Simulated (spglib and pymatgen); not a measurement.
## La₂GaN₃ in C2/c

Space group C2/c (No. 15); a = 5.711 Å, b = 10.933 Å, c = 11.988 Å, α = 90.00°, β = 93.54°, γ = 90.00°

| atom | site | symmetry | x | y | z |
|---|---|---|---|---|---|
| La | 8f | 1 | 0.2609 | 0.2932 | 0.1509 |
| La | 8f | 1 | 0.2392 | 0.1054 | 0.4253 |
| Ga | 8f | 1 | 0.2695 | 0.0015 | 0.6628 |
| N | 8f | 1 | 0.2181 | 0.1005 | 0.0282 |
| N | 4e | 2 | 0.0000 | 0.0082 | 0.7500 |
| N | 4e | 2 | 0.0000 | 0.5991 | 0.2500 |
| N | 8f | 1 | 0.1740 | 0.3226 | 0.3704 |

Task: How many optical modes are there at Γ, of which symmetry, and which show in IR and Raman spectra?

Result: Point group 2/m, 24 atoms in the primitive cell, 72 modes. Γ = 17Ag + 19Bg + 17Au + 19Bu. Acoustic: Au + 2Bu. IR active: 16Au + 17Bu. Raman active: 17Ag + 19Bg. Silent: none. (Labels as in phonopy's character tables, standard setting.)

The structure is the DFT-relaxed one (GGA, GGA+U or r2SCAN) of Materials Project entry mp-568036. By spglib and pymatgen, symprec 0.01 Å.
